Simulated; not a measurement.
**Structural relaxation of random alloy of the tetragonal HfO2-TiO2 line, x = 0.25 (96 atoms)**

Aim: bring random alloy of the tetragonal HfO2-TiO2 line, x = 0.25 (96 atoms) to a nearby minimum of the energy and see what moves.

Main program and level: unnamed code; Kohn-Sham DFT, PBE, PAW (set soft_2), plane waves.

### 1. The structure

The cell holds 96 atoms: 24 Hf, 64 O and 8 Ti. Cell: a = 10.027 Å, b = 10.027 Å, c = 10.329 Å, α = 90.0°, β = 90.0°, γ = 90.0°. It derives from HfO2 (tetragonal HfO2-TiO2) and TiO2, repeated 2×2×2. Tetragonal HfO2-TiO2: 96 atoms, 8 of 32 Hf sites given to Ti at random, cell and internal coordinates interpolated linearly between the end members (Vegard's rule); not relaxed, displaced by a Gaussian of 0.02 Å. Lattice constants are starting values near those of PBE.

Limits known from the start: The host structure and its lattice constant were typed by rule, without a check against the phase diagram. Spin–orbit coupling is left out, which matters for the levels of the heavy elements.

### 2. Single point at the start

The forces at the start show how far the geometry lies from a minimum of this functional.

The input, input.yaml:

```yaml
crystal:
  lattice:
    - [10.02713, 0.0, 0.0]
    - [0.0, 10.02713, 0.0]
    - [0.0, 0.0, 10.32925]
  atoms:
    - { symbol: Hf, position: [0.25324, 0.37378, 0.12398] }
    - { symbol: Hf, position: [0.24786, 0.12673, 0.37054] }
    - { symbol: O, position: [0.12848, 0.99848, 0.02562] }
    - { symbol: O, position: [0.1245, 0.00292, 0.27101] }
    - { symbol: O, position: [0.37436, 0.99923, 0.4772] }
    - { symbol: O, position: [0.37281, 0.99966, 0.2233] }
    - { symbol: Hf, position: [8.0e-05, 0.12616, 0.12287] }
    - { symbol: Hf, position: [0.00228, 0.3768, 0.37597] }
    - { symbol: O, position: [0.3768, 0.24864, 0.02476] }
    - { symbol: O, position: [0.37313, 0.24947, 0.27603] }
    - { symbol: O, position: [0.12362, 0.24921, 0.47367] }
    - { symbol: O, position: [0.12331, 0.24866, 0.22498] }
    - { symbol: Ti, position: [0.24777, 0.37547, 0.62821] }
    - { symbol: Hf, position: [0.25148, 0.12462, 0.87328] }
    - { symbol: O, position: [0.12351, 0.00338, 0.5251] }
    - { symbol: O, position: [0.12373, 0.00038, 0.77907] }
    - { symbol: O, position: [0.37524, 0.00123, 0.97558] }
    - { symbol: O, position: [0.3743, 0.99772, 0.72432] }
    - { symbol: Hf, position: [0.99958, 0.12617, 0.62662] }
    - { symbol: Hf, position: [0.00186, 0.37557, 0.87671] }
    - { symbol: O, position: [0.3735, 0.2525, 0.52599] }
    - { symbol: O, position: [0.37441, 0.25097, 0.77485] }
    - { symbol: O, position: [0.12726, 0.25303, 0.97923] }
    - { symbol: O, position: [0.12221, 0.24712, 0.72402] }
    - { symbol: Hf, position: [0.25032, 0.87675, 0.12561] }
    - { symbol: Ti, position: [0.24597, 0.62439, 0.3766] }
    - { symbol: O, position: [0.12546, 0.50152, 0.02457] }
    - { symbol: O, position: [0.1246, 0.50037, 0.27579] }
    - { symbol: O, position: [0.3754, 0.50024, 0.4737] }
    - { symbol: O, position: [0.37575, 0.50024, 0.22719] }
    - { symbol: Hf, position: [0.00239, 0.62537, 0.12427] }
    - { symbol: Hf, position: [0.99873, 0.87584, 0.37515] }
    - { symbol: O, position: [0.37431, 0.75009, 0.0238] }
    - { symbol: O, position: [0.37639, 0.74911, 0.27737] }
    - { symbol: O, position: [0.1258, 0.75118, 0.47288] }
    - { symbol: O, position: [0.12534, 0.75148, 0.22315] }
    - { symbol: Ti, position: [0.24947, 0.87507, 0.62234] }
    - { symbol: Ti, position: [0.25063, 0.62669, 0.87334] }
    - { symbol: O, position: [0.1257, 0.49738, 0.52493] }
    - { symbol: O, position: [0.12178, 0.50224, 0.77579] }
    - { symbol: O, position: [0.37495, 0.49845, 0.97747] }
    - { symbol: O, position: [0.37892, 0.49629, 0.72739] }
    - { symbol: Hf, position: [0.00325, 0.62567, 0.62268] }
    - { symbol: Ti, position: [0.00172, 0.87464, 0.87383] }
    - { symbol: O, position: [0.37255, 0.7511, 0.52654] }
    - { symbol: O, position: [0.37376, 0.75104, 0.77278] }
    - { symbol: O, position: [0.1266, 0.75009, 0.97464] }
    - { symbol: O, position: [0.1248, 0.75173, 0.72645] }
    - { symbol: Hf, position: [0.75106, 0.37527, 0.12515] }
    - { symbol: Hf, position: [0.75123, 0.12546, 0.37632] }
    - { symbol: O, position: [0.62438, 0.99514, 0.02701] }
    - { symbol: O, position: [0.62936, 0.00088, 0.27481] }
    - { symbol: O, position: [0.87473, 0.99976, 0.47503] }
    - { symbol: O, position: [0.87276, 0.99897, 0.22307] }
    - { symbol: Hf, position: [0.5005, 0.12441, 0.12596] }
    - { symbol: Hf, position: [0.49965, 0.37697, 0.37541] }
    - { symbol: O, position: [0.87937, 0.24622, 0.02375] }
    - { symbol: O, position: [0.8768, 0.25504, 0.27452] }
    - { symbol: O, position: [0.62509, 0.24955, 0.47758] }
    - { symbol: O, position: [0.62443, 0.25136, 0.22438] }
    - { symbol: Hf, position: [0.74746, 0.37563, 0.62597] }
    - { symbol: Hf, position: [0.75258, 0.12478, 0.8738] }
    - { symbol: O, position: [0.62612, 0.00048, 0.52554] }
    - { symbol: O, position: [0.62485, 0.00231, 0.77572] }
    - { symbol: O, position: [0.8788, 0.00222, 0.97628] }
    - { symbol: O, position: [0.87175, 0.0012, 0.72581] }
    - { symbol: Hf, position: [0.50162, 0.12708, 0.62422] }
    - { symbol: Hf, position: [0.50164, 0.37388, 0.87879] }
    - { symbol: O, position: [0.87234, 0.24649, 0.5218] }
    - { symbol: O, position: [0.87322, 0.24777, 0.77879] }
    - { symbol: O, position: [0.62435, 0.24732, 0.97716] }
    - { symbol: O, position: [0.62383, 0.24753, 0.7267] }
    - { symbol: Hf, position: [0.75124, 0.87413, 0.12773] }
    - { symbol: Hf, position: [0.75026, 0.62823, 0.37597] }
    - { symbol: O, position: [0.62811, 0.50022, 0.02264] }
    - { symbol: O, position: [0.62989, 0.49891, 0.27462] }
    - { symbol: O, position: [0.8736, 0.49959, 0.47547] }
    - { symbol: O, position: [0.8754, 0.50132, 0.22847] }
    [... 12 atom lines left out ...]
    - { symbol: Hf, position: [0.50167, 0.62808, 0.62647] }
    - { symbol: Hf, position: [0.50177, 0.87325, 0.87332] }
    - { symbol: O, position: [0.87213, 0.75246, 0.52451] }
    - { symbol: O, position: [0.87779, 0.74844, 0.77415] }
    - { symbol: O, position: [0.62519, 0.75184, 0.97512] }
    - { symbol: O, position: [0.62542, 0.75003, 0.72534] }
kpoints:
  mp_grid: { grid: [2, 2, 2] }
hamiltonian:
  xc: pbe
scf:
  occupations: { method: fermi_dirac, width: 0.025 }
output:
  forces: true
```

The run is started by

```console
dft run input.yaml --threads 9 --pin off --max-ram 76800MiB --backend cuda --events-out ev --progress --plain --runs-dir out
```

Numbers of over 12 decimals in the logs are rounded to 6 here.

Output:

```text
Engine: dft, x86_64-unknown-linux-gnu
Pseudopotentials: kind: paw
Pseudopotential: Hf, paw, valence charge 26, recommended cutoff 420 eV (normal), Hf.paw
Pseudopotential: O, paw, valence charge 6, recommended cutoff 420 eV (normal), O.paw
Pseudopotential: Ti, paw, valence charge 12, recommended cutoff 420 eV (normal), Ti.paw
[... 5 lines on functional and potentials left out ...]
device memory: the entry about to start is reckoned to put 31.1 GiB on a device that reports 70.6 GiB free
GPU FFT provider: cuFFT
GPU libraries: cuBLAS 13.8.2, cuFFT 12.4.0, cuSOLVER 12.3.4
Crystal: 96 atoms, lattice volume = 1038.537 Å³
Basis set: ecut = 420 eV, 20295 PW (Γ), exchange–correlation on 144×144×144 points (8 copies of the dense FFT grid, shifted against one another)
Bands: 648, of which v1, the nominal top of the filled ones, is band 552 counted from 1 (551 counted from 0)
Symmetry: 1 space group operations
Space group: P1 (ITA 1), of the structure as read, at distance tolerance 1.0e-4 Å
k-points: 8
[... 7 lines on functional and potentials left out ...]
Initial density: superposition of atomic densities (neutral atoms: chi_scale 0, normalization atom), corrected by the library's trained network
Initial wavefunctions: pseudopotential atomic-orbital guess
GPU buffer pool allocated for 373248 grid points (all kernels)
GPU transforms: local potential and band sums: pruned to the plane-wave sphere, on 72×72×72
Functional: x = pbe(κ = 0.804, μ = 0.219515), c = pbe(β = 0.066725)
SCF iter   1: F=—  HF=-433777.093379 eV  |F-HF|=—  |Δ(HF+E_count)|=         —  Δρ=4.37e-3  dr2=1.20e-1  ethr=1.77e-3  ⟨swp⟩=4.9  Hψ=15645  notcnv=0  defer=286
preconditioner: auto → Resta (q_TF=auto, 2.756 Å⁻¹)  ε∞=6.0  [insulator: Δε(μ)=2.230 eV  Ē_g=16.650 eV  σ=0.025 eV  W_gap=1.00  n_scr=372 (ndim 8)  ℏωp=37.2 eV  f_vac=0.051  D(μ)=0.00/eV (n_scr^D=0)  ε∞_Penn≈6.0]
SCF iter   2: F=—  HF=-433777.092203 eV  |F-HF|=—  |Δ(HF+E_count)|=   1.18e-3  Δρ=2.49e-3  dr2=4.13e-2  ethr=1.08e-5  ⟨swp⟩=2.0  Hψ=9487  notcnv=0  defer=640
SCF iter   3: F=—  HF=-433777.100018 eV  |F-HF|=—  |Δ(HF+E_count)|=   7.81e-3  Δρ=1.41e-3  dr2=1.87e-2  ethr=3.74e-6  ⟨swp⟩=2.0  Hψ=8864  notcnv=0  defer=576
automatic band count: iteration 3 solves 640 bands in place of 648: the levels show a gap, and the empty bands left out lie too high to hold charge; the band table lists the bands solved (type scf.n_extra_bands for more)
SCF iter   4: F=—  HF=-433777.104634 eV  |F-HF|=—  |Δ(HF+E_count)|=   4.62e-3  Δρ=3.46e-4  dr2=1.62e-3  ethr=1.70e-6  ⟨swp⟩=2.0  Hψ=8832  notcnv=0  defer=576
SCF iter   5: F=—  HF=-433777.093264 eV  |F-HF|=—  |Δ(HF+E_count)|=   1.14e-2  Δρ=1.97e-4  dr2=4.25e-4  ethr=1.47e-7  ⟨swp⟩=2.0  Hψ=8536  notcnv=0  defer=576
SCF iter   6: F=—  HF=-433777.093291 eV  |F-HF|=—  |Δ(HF+E_count)|=   2.74e-5  Δρ=1.29e-4  dr2=2.08e-4  ethr=3.85e-8  ⟨swp⟩=2.0  Hψ=8736  notcnv=0  defer=576
SCF iter   7: F=—  HF=-433777.093289 eV  |F-HF|=—  |Δ(HF+E_count)|=   2.61e-6  Δρ=4.39e-5  dr2=2.28e-5  ethr=1.88e-8  ⟨swp⟩=2.0  Hψ=8736  notcnv=0  defer=576
SCF iter   8: F=—  HF=-433777.099865 eV  |F-HF|=—  |Δ(HF+E_count)|=   6.58e-3  Δρ=2.10e-5  dr2=4.56e-6  ethr=2.07e-9  ⟨swp⟩=2.0  Hψ=8736  notcnv=0  defer=576
SCF iter   9: F=—  HF=-433777.099868 eV  |F-HF|=—  |Δ(HF+E_count)|=   3.18e-6  Δρ=1.02e-5  dr2=1.16e-6  ethr=4.13e-10  ⟨swp⟩=2.0  Hψ=8924  notcnv=0  defer=576
SCF iter  10: F=—  HF=-433777.099869 eV  |F-HF|=—  |Δ(HF+E_count)|=   4.16e-7  Δρ=5.16e-6  dr2=3.33e-7  ethr=1.05e-10  ⟨swp⟩=2.0  Hψ=8787  notcnv=0  defer=576
SCF iter  11: F=-433777.099869 eV  HF=-433777.099869 eV  |F-HF|=8.38e-9  |Δ(HF+E_count)|=   2.77e-8  Δρ=2.29e-6  dr2=5.64e-8  ethr=9.06e-12  ⟨swp⟩=4.1  Hψ=17480  notcnv=0
SCF 1 converged in 11 iterations: F = -433777.099869 eV  dr2 = 5.64e-8
  greatest PAW one-centre occupation: 0.999 electrons in one spin orbital (limit 2), on the Ti atom at site 84 (counted from 0), in its partial waves of l = 0
SCF converged after 11 iterations
Free energy (F): -433777.099869 eV
Harris-Foulkes:  -433777.099869 eV  (|F-HF|=8.38e-9)
Internal energy: -433777.099869 eV  (E = F + TS)
E sigma→0 (E₀):  -433777.099869 eV
Fermi energy:    14.953425 eV
--- Per-component energies (eV) ---
  E_band       = -779.130619
  E_kinetic    = 23519.639281
  E_local      = -161122.288239  (includes V_loc(G=0)·N_el)
  E_nonlocal   = -26729.383248
  E_hartree    = 73195.893851
  E_xc         = -12723.419784
  E_vxc        = -13419.365107  (∫ρ·V_xc dr)
  E_paw        = -184729.387269  (= ΣΔE_a)
  E_vpaw       = 30580.326942  (= ΣTr[D̂ρ^β])
  E_aug_tail   = 0.160256  (compensation charges beyond the density's cutoff)
  E_ewald      = -145188.314715
  E_smearing   = -0.000000  (= −TS)
  E_closure    = 0.000000  (closes the sum)
  Σ components = -433777.099869   (vs F -433777.099869, Δ=0.00e0)
--- Forces (eV/Å), atoms counted from 1 ---
  atom   1  Hf    -0.45006796     0.25573539     0.04125755
  atom   2  Hf    -0.02412640    -0.41830953     0.96800277
  atom   3  O     -0.61448389     0.33356016    -0.48244531
  atom   4  O     -0.36602410    -0.56100761     0.48391662
  atom   5  O     -0.14708386     0.07513440    -0.25382169
  atom   6  O      0.58427616     0.23916557     0.64476826
  atom   7  Hf     0.34043118    -0.88637969     0.26963387
  atom   8  Hf    -0.64345427    -0.23184911     0.06451887
  atom   9  O     -0.07370710     0.23626445    -0.04417104
  atom  10  O      0.42178114     0.38987011    -0.40319701
  atom  11  O      0.20111776     0.09587105     0.54315804
  atom  12  O      0.61603937     0.64672956     0.12671214
  atom  13  Ti     0.75073686    -0.12277069    -0.24946196
  atom  14  Hf    -0.05754403    -0.17179247     0.53213085
[...]
atom  95  O      0.96039775    -1.71713310    -0.65166862
  atom  96  O      1.26463671     1.20447415    -0.09932242
  max |Σ_I F_I| component: 2.51e-5 eV/Å
```

It took 6.1 s on 1 × NVIDIA H100 80GB HBM3 with 9 threads of AMD EPYC 7R13 (Zen 3), shared host; peak memory 1.4 GiB; 18 s of CPU time.

That memory is the host's; the program planned up to 31.1 GiB on the GPU.

Read from the output:

```yaml
free_energy: -433777.0999 eV
free_energy_per_atom: -4518.5115 eV/atom
scf_cycles: 11
r_m_s_force_component: 0.6502 eV/Å
longest_force: 2.321 eV/Å
fermi_energy: 14.95 eV
```

The r.m.s. force component of 0.65 eV/Å sets the starting point.

Length of the force by element:

| element | coordination | atoms | mean length of the force (eV/Å) | spread | least | most |
| --- | --- | --- | --- | --- | --- | --- |
| Hf | all | 24 | 0.732 | 0.218 | 0.353 | 1.19 |
| O | all | 64 | 1.15 | 0.574 | 0.251 | 2.32 |
| Ti | all | 8 | 0.494 | 0.212 | 0.183 | 0.801 |

(Part 1 of 4 ends here.)

[Logs are printed without paths, hosts, clocks, repeated set-up lines and the standing remarks that a program may print on its own settings, such as how far it seeks lower states.]

[Hosts, paths, dates, database ids (printed as entryN), source tags and the programs' standing remarks are cut or masked in the printed files.]
